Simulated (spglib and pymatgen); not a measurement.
# Rb3Mn2Br7 in I4/mmm

Space group I4/mmm (No. 139); a = b = 5.408 Å, c = 27.812 Å, α = β = γ = 90.00°

```csv
atom,site,symmetry,x,y,z
Rb,4e,4mm,0.0000,0.0000,0.1808
Rb,2a,4/mmm,0.0000,0.0000,0.0000
Mn,4e,4mm,0.0000,0.0000,0.4001
Br,8g,2mm.,0.0000,0.5000,0.0959
Br,4e,4mm,0.0000,0.0000,0.3056
Br,2b,4/mmm,0.0000,0.0000,0.5000
```

The cell is strained by -2 % along [111]; perpendicular directions and fractional coordinates are kept.

Question: What space group results, and how do the sites split?

Answer: Monoclinic, point group 2/m (order 4, from 16), Pearson symbol mS24. Geometry alone; nothing is said of energy. Sites in one of the equivalent settings:

Space group C2/m (No. 12); a = 7.6379 Å, b = 7.6486 Å, c = 14.1337 Å, α = 90.00°, β = 105.08°, γ = 90.00°

```
atom  site  symmetry       x       y       z
----  ----  --------  ------  ------  ------
Rb      4i         m  0.1808  0.0000  0.3616
Rb      2a       2/m  0.0000  0.0000  0.0000
Mn      4i         m  0.0999  0.5000  0.1998
Br      8j         1  0.3459  0.2500  0.1918
Br      4i         m  0.3056  0.0000  0.6111
Br      2b       2/m  0.0000  0.5000  0.0000
```

The structure is the DFT-relaxed one (GGA, GGA+U or r2SCAN) of Materials Project entry mp-28002. Worked out with spglib and pymatgen to 0.01 Å.
